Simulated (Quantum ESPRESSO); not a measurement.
## KRb₂ScF₆: field gradients at the nuclei

```xyz
10
Lattice="-3.1362 3.1362 4.5533 3.1362 -3.1362 4.5533 3.1362 3.1362 -4.5533" Properties=species:S:1:pos:R:3 pbc="T T T"
K      0.0000     0.0000     4.5533
Rb     0.0000     3.1362     2.2766
Rb     3.1362     0.0000     2.2766
Sc     0.0000     0.0000     0.0000
F      2.1231     1.3927     4.5533
F      1.0131     1.7435     0.0000
F     -1.3927     2.1231     4.5533
F      4.5289     1.0131     0.0000
F      0.0000     0.0000     2.0241
F      0.0000     0.0000     7.0825
```
The cell comes from the Materials Project (a computed structure). It is KRb2ScF6 in I4/m; whether this form has been observed was not checked. Stability against distortions was not tested. The run has no spin polarisation.

Convention: |Vzz| is the largest principal value, η_Q = (Vxx − Vyy)/Vzz, |C_Q| = |eQVzz/h|. Cores are frozen. Against all-electron runs on small test molecules, this scheme's |Vzz| missed by −11 % on Sc, −6 to +4 % (−29 % in KF) on F. Rb had no test against all-electron runs.

Quadrupole moments taken as inputs (sizes, barn, from the tables of PySCF and pymatgen): ³⁹K 0.0585, ⁸⁵Rb 0.276, ⁴⁵Sc 0.22.

### Question
What do the calculations give at each independent site (field gradients by a PBE PAW density (pw.x of a modified build of Quantum ESPRESSO, JTH datasets) with the all-electron reconstruction of Petrilli and co-workers, 22.5 Ha, k-mesh 5×5×5 through Γ)?

### Answer
```tsv
site	site symmetry	Vzz (a.u.)	η_Q	∣C_Q∣ (MHz)
K (atom 1)	4/m	under 0.02	–	under 0.27 (³⁹K)
Rb (atoms 2, 3)	-4	-0.404	0.00	26.2 (⁸⁵Rb)
Sc (atom 4)	4/m	0.038	0.00	1.98 (⁴⁵Sc)
F1 (atoms 5, 6, 7, 8)	m	0.194	0.37	–
F2 (atoms 9, 10)	4	0.155	0.00	–
```
